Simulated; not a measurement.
A user runs the unnamed code on CaB₂ (P1, 3 atoms in the cell) and asks whether the run is sound. The aim is a self-consistent single point with DFT, PBEsol, plane waves, default PAW files made with PBE.

Cell that was meant: a = 4.3414 Å, b = 4.3414 Å, c = 4.3414 Å, α = 60.00°, β = 60.00°, γ = 60.00°.

Part of the input:

Input for the unnamed code:
```yaml
  xc: pbesol
  pseudopotentials: { kind: paw }
scf:
  occupations: { method: fixed }
output:
  forces: true
  eigenvalues: true
```

Output (repeated stretches shortened):

```
WARN basis.ecutwfc = 420 eV, the default
WARN dft: RAYON_NUM_THREADS=1 ignored (pool sized by the plan → 1); use --threads N
   [... lines left out ...]
PAW frozen core: B, regenerated for the run's functional, and the local potential with it
Initial density: superposition of atomic densities (neutral atoms: chi_scale 0, normalization atom), corrected by the library's trained network
Initial wavefunctions: pseudopotential atomic-orbital guess
Eigensolver: davidson
Functional: x = pbesol(κ = 0.804, μ = 0.12345679012345678), c = pbesol(β = 0.046)
SCF iter   1: F=—  HF=-2093.057491 eV  |F-HF|=—  |Δ(HF+E_count)|=         —  Δρ=4.24e-3  dr2=1.21e-2  ethr=1.77e-3  ⟨swp⟩=4.9  Hψ=16772  notcnv=0  defer=484
all-band conjugate gradients solve this SCF's bands
   [... lines left out ...]
WARN: the bands overlap at the fill by count (8 filled at each k-point of a channel) …
SCF 1 converged in 7 iterations: F = -2093.053778 eV  dr2 = 8.10e-8
Free energy (F): -2093.053778 eV
Internal energy: -2093.053778 eV  (E = F + TS)
E sigma→0 (E₀):  -2093.053778 eV
Fermi energy:    4.680208 eV
--- Forces (eV/Å), atoms counted from 1 ---
  atom   1  Ca    -0.30824547    -0.48010102    -0.20621500
  atom   2  B      0.20017986     0.22346158     0.02883911
  atom   3  B      0.10808206     0.25661876     0.17738534
--- Stress (GPa, compression-positive) ---
       -6.444170       1.362964       0.483092
        1.362964      -6.550330       0.084165
        0.483091       0.084165      -6.434493
  P = ⅓ Tr σ = -6.4763 GPa (-64.763 kbar)
  The stress holds the Pulay correction. Without it, at fixed plane waves, as pw.x and ABINIT print it: P = -6.5218 GPa
```

Question: Is anything amiss in this input, and did it matter?

Answer: The run is not sound. The fault is fixed (insulator-type) occupations in a metal. Fixed occupations assume a gap. Where bands overlap, the filling has to be decided k-point by k-point from a Fermi level. To fix it, use a smearing (or tetrahedra) with enough empty bands. The run converged in 7 iterations without an error; against the sound input the free energy goes up by 48.8 meV/atom, the pressure goes from -6.13 to -6.48 GPa and the largest force goes from 0.625 to 0.607 eV/Å. The full log also holds (shortened here): “WARN: iter 1: σ=0 fill of 8 bands saw a band overlap (occupied 4.7270 eV > unoccupied 3.8482 eV) — on an unconverged iterate often a transient of an (band_overlap_at_count)”.

The sound input it was made from differs as follows (other fixes are possible):
```diff
-  occupations: { method: fixed }
+  occupations: { method: gaussian, width: 0.1 eV }
```

With that input, the run converged in 6 iterations: free energy E − TS (on the zero of these files) -2093.2002 eV; Fermi level (on the code's own zero) 4.25 eV; pressure -6.13 GPa; largest force (vector length) 0.625 eV/Å (DFT, PBEsol, plane waves, default PAW files made with PBE).

On the sound input: the starting cell was generated: these elements placed on a structure prototype, without a prior relaxation; it need not be a known phase or ordering of this composition. Its atoms were displaced at random. With a pressure of about -6 GPa the cell is away from its equilibrium volume at this level. The unnamed code's pressure includes its estimate of the finite-basis (Pulay) stress.
